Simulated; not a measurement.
The size of the site moment on O in a series of structures.

Cell A: a supercell of 16 sites of MgO (rock salt, Fm-3m) with Li on a Mg site (6 O at 2.16 Å); partly filled levels (a metallic host or states in the gap) with PBE; an odd number of electrons, k-point mesh 6×6×6.
```xyz
16
Lattice="6.0166 0.0000 0.0000 3.0083 5.2105 0.0000 3.0083 1.7368 4.9125" Properties=species:S:1:pos:R:3 pbc="T T T"
Li     0.0000     0.0047     0.0033
O      6.0166     1.7744     1.2547
Mg     1.5035     0.8765     2.4612
O      7.4954     2.6277     3.6693
Mg     1.5035     2.6126     0.0060
O      7.4954     4.3353     1.2543
Mg     9.0249     3.4818     2.4620
O      9.0249     5.2183     3.6899
Mg     3.0083     0.0081     0.0057
O      3.0083     1.7446     1.2336
Mg     7.5214     6.0870     2.4612
O      4.5377     2.6277     3.6693
Mg     4.5131     2.6126     0.0060
O      4.5377     4.3353     1.2543
Mg     6.0166     3.4824     2.4624
O      6.0166     5.1892     3.6693
```

Cell B: a supercell of 16 sites of CaO (rock salt, Fm-3m) with Li on a Ca site (1 O at 2.19 Å); partly filled levels (a metallic host or states in the gap) with PBE; an odd number of electrons, k-point mesh 5×5×5.
```yaml
crystal:
  lattice:
    - [6.83166, 0.00000, 0.00000]
    - [3.41583, 5.91639, 0.00000]
    - [3.41583, 1.97213, 5.57803]
  atoms:
    - { symbol: Li, position: [0.01983, 0.98017, 0.98017] }
    - { symbol: O, position: [0.73807, 0.26193, 0.26193] }
    - { symbol: Ca, position: [0.99716, 0.00284, 0.49984] }
    - { symbol: O, position: [0.74420, 0.25580, 0.74706] }
    - { symbol: Ca, position: [0.99716, 0.49984, 0.00284] }
    - { symbol: O, position: [0.74420, 0.74706, 0.25580] }
    - { symbol: Ca, position: [0.99879, 0.50121, 0.50121] }
    - { symbol: O, position: [0.74894, 0.75106, 0.75106] }
    - { symbol: Ca, position: [0.49879, 0.00121, 0.00121] }
    - { symbol: O, position: [0.24894, 0.25106, 0.25106] }
    - { symbol: Ca, position: [0.50016, 0.00284, 0.49984] }
    - { symbol: O, position: [0.25294, 0.25580, 0.74706] }
    - { symbol: Ca, position: [0.50016, 0.49984, 0.00284] }
    - { symbol: O, position: [0.25294, 0.74706, 0.25580] }
    - { symbol: Ca, position: [0.49552, 0.50448, 0.50448] }
    - { symbol: O, position: [0.24662, 0.75338, 0.75338] }
```

Cell C: a supercell of 16 sites of BaO (rock salt, Fm-3m) with Li on a Ba site (1 O at 1.87 Å); partly filled levels (a metallic host or states in the gap) with PBE; an odd number of electrons, k-point mesh 5×5×5.
```yaml
crystal:
  lattice:
    - [7.88336, 0.00000, 0.00000]
    - [3.94168, 6.82719, 0.00000]
    - [3.94168, 2.27573, 6.43674]
  atoms:
    - { symbol: Li, position: [0.05821, 0.94179, 0.94179] }
    - { symbol: O, position: [0.72235, 0.27765, 0.27765] }
    - { symbol: Ba, position: [0.99314, 0.00686, 0.49630] }
    - { symbol: O, position: [0.74019, 0.25981, 0.74233] }
    - { symbol: Ba, position: [0.99314, 0.49630, 0.00686] }
    - { symbol: O, position: [0.74019, 0.74233, 0.25981] }
    - { symbol: Ba, position: [0.99952, 0.50048, 0.50048] }
    - { symbol: O, position: [0.75100, 0.74900, 0.74900] }
    - { symbol: Ba, position: [0.49952, 0.00048, 0.00048] }
    - { symbol: O, position: [0.25100, 0.24900, 0.24900] }
    - { symbol: Ba, position: [0.50370, 0.00686, 0.49630] }
    - { symbol: O, position: [0.25767, 0.25981, 0.74233] }
    - { symbol: Ba, position: [0.50370, 0.49630, 0.00686] }
    - { symbol: O, position: [0.25767, 0.74233, 0.25981] }
    - { symbol: Ba, position: [0.48978, 0.51022, 0.51022] }
    - { symbol: O, position: [0.22570, 0.77430, 0.77430] }
```

Cell D: a supercell of 16 sites of ZnO (wurtzite, P6₃mc) with Li on a Zn site (4 O at 2.01–2.02 Å); partly filled levels (a metallic host or states in the gap) with PBE; an odd number of electrons, k-point mesh 5×5×6.
```
CELL_PARAMETERS angstrom
      6.55979     0.00000     0.00000
     -3.27989     5.68094     0.00000
      0.00000     0.00000     5.29411
ATOMIC_POSITIONS crystal
  Li 0.00073 0.00146 0.99780
  O  0.16931 0.33862 0.12116
  Zn 0.16439 0.32878 0.49482
  O  0.00083 0.00165 0.61768
  Zn 0.00586 0.50408 0.00267
  O  0.16934 0.83308 0.12118
  Zn 0.16437 0.83803 0.49470
  O  0.00116 0.50181 0.62081
  Zn 0.49824 0.99648 0.00263
  O  0.66745 0.33491 0.11949
  Zn 0.66744 0.33487 0.50065
  O  0.50060 0.00120 0.62081
  Zn 0.49822 0.50408 0.00267
  O  0.66374 0.83308 0.12118
  Zn 0.67366 0.83803 0.49470
  O  0.50064 0.50181 0.62081
```

All numbers come from an electronic-structure code, plane waves with PAW, its PAW set soft_1, cutoff 420 eV, 500 eV for r2SCAN. The structures are at rest with PBE, within the held lattices; other levels are single points on them. Neutral cells; Fermi-Dirac smearing of at most 0.05 eV in the solids, energies taken to zero width. The lattices are those relaxed with PBE, so at other levels the solids can be strained, which adds to the spread. Cells are local rest points, mostly with their start's symmetry. Spin-orbit coupling is left out. Spin states are those reached from the starting moments, not proven ground states. No correction for cell size. A dispersion term ran beside these levels; it doesn't touch the electrons. Spin density integrated in a sphere around each atom; mean over the atoms, with the range where they differ.

Predict the size of the site moment on O (μB) of each cell with PBE.


```
system                  PBE
------  -------------------
A       0.08 (0.04 to 0.09)
B       0.11 (0.03 to 0.15)
C       0.12 (0.05 to 0.17)
D                      0.00
```

With PBE the value is lowest for D and highest for C.

How do the other levels compare?


```
cell               r2SCAN
----  -------------------
A     0.12 (0.06 to 0.14)
B     0.13 (0.03 to 0.18)
C     0.13 (0.04 to 0.20)
D                    0.02
```

With r2SCAN the value is lowest for D and highest for B and C.
